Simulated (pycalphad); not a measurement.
All values are pycalphad results on the COST 507 light-alloy database (1999) (1 atm), not direct measurements. No gas phase is included, though pure Zn would boil below 1450 K. The data set is of 1999 and partly superseded. Diffusion is slow at the low end, where real alloys seldom reach equilibrium.

Problem. How does the equilibrium phase assembly of Cu-14.45Zn (wt.%) change on cooling from 1450 K to 370 K?

Solution. 
```json
[
 {"T (K)": "1301.2", "phases above": "liquid", "phases below": "fcc + liquid"},
 {"T (K)": "1283.7", "phases above": "fcc + liquid", "phases below": "fcc"}
]
```
Changes were sought between steps of 40 K, so a narrower field can be missed.
